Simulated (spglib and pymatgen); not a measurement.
**Sn$_{5}$(PO$_{5}$)$_{2}$: a form to analyse**

```cif
data_O20P4Sn10
_chemical_formula_sum 'Sn10 P4 O20'
_space_group_name_H-M_alt 'P-1'
_space_group_IT_number 2
_space_group_name_Hall '-P 1'
_cell_length_a 7.17070
_cell_length_b 7.20120
_cell_length_c 12.91843
_cell_angle_alpha 88.000
_cell_angle_beta 85.962
_cell_angle_gamma 61.705
loop_
_atom_site_label
_atom_site_type_symbol
_atom_site_symmetry_multiplicity
_atom_site_Wyckoff_symbol
_atom_site_fract_x
_atom_site_fract_y
_atom_site_fract_z
_atom_site_occupancy
Sn1 Sn 2 i 0.00770 0.30300 0.83530 1
Sn2 Sn 2 i 0.43920 0.77970 0.14320 1
Sn3 Sn 2 i 0.67020 0.31170 0.37660 1
Sn4 Sn 2 i 0.93450 0.23810 0.12960 1
Sn5 Sn 2 i 0.19740 0.19650 0.37900 1
P1 P 2 i 0.05970 0.80390 0.39490 1
P2 P 2 i 0.47250 0.24030 0.12240 1
O1 O 2 i 0.08060 0.70890 0.50630 1
O2 O 2 i 0.10890 0.91180 0.14840 1
O3 O 2 i 0.31300 0.47550 0.11270 1
O4 O 2 i 0.22240 0.88440 0.37690 1
O5 O 2 i 0.10560 0.62810 0.31720 1
O6 O 2 i 0.64700 0.21270 0.19520 1
O7 O 2 i 0.17030 0.02270 0.61300 1
O8 O 2 i 0.58700 0.14960 0.01750 1
O9 O 2 i 0.35400 0.12000 0.16660 1
O10 O 2 i 0.06470 0.70280 0.71320 1
```

Question: Which lines does a powder of this crystal give with Cu Kα radiation (λ = 1.54184 Å)?

Answer: Simulated powder pattern, Cu Kα, λ = 1.54184 Å (kinematic, ideal powder, no thermal factors, no anomalous dispersion; the 30 strongest lines at most, above 1 %, up to 2θ = 90°):

| 2θ (°) | I/Imax (%) | hkl |
|---|---|---|
| 6.86 | 12 | (001) |
| 14.05 | 21 | (100) |
| 14.39 | 16 | (110) |
| 15.56 | 12 | (011)+(111) |
| 19.63 | 35 | (012) |
| 19.66 | 24 | (0 -1 2) |
| 20.68 | 17 | (003) |
| 24.76 | 12 | (120) |
| 25.38 | 34 | (211)+(-1 1 1) |
| 25.97 | 19 | (1 2 -1) |
| 27.47 | 13 | (1 -1 2) |
| 27.69 | 100 | (004) |
| 28.15 | 80 | (020) |
| 28.32 | 11 | (200)+(-1 1 2) |
| 28.75 | 21 | (201) |
| 29.41 | 26 | (221)+(2 1 -2) |
| 29.59 | 18 | (-2 0 1) |
| 30.82 | 18 | (202) |
| 31.42 | 19 | (222)+(022) |
| 32.38 | 36 | (-2 0 2) |
| 33.01 | 30 | (2 2 -2) |
| 34.25 | 24 | (203) |
| 34.79 | 16 | (223) |
| 36.38 | 14 | (-2 0 3) |
| 38.45 | 14 | (131) |
| 39.86 | 21 | (024) |
| 39.93 | 15 | (0 -2 4) |
| 41.74 | 20 | (215) |
| 51.09 | 11 | (421) |
| 53.05 | 14 | (-2 0 6) |

The structure is the DFT-relaxed one (GGA, GGA+U or r2SCAN) of Materials Project entry mp-560715. (spglib and pymatgen; tolerance 0.01 Å.)
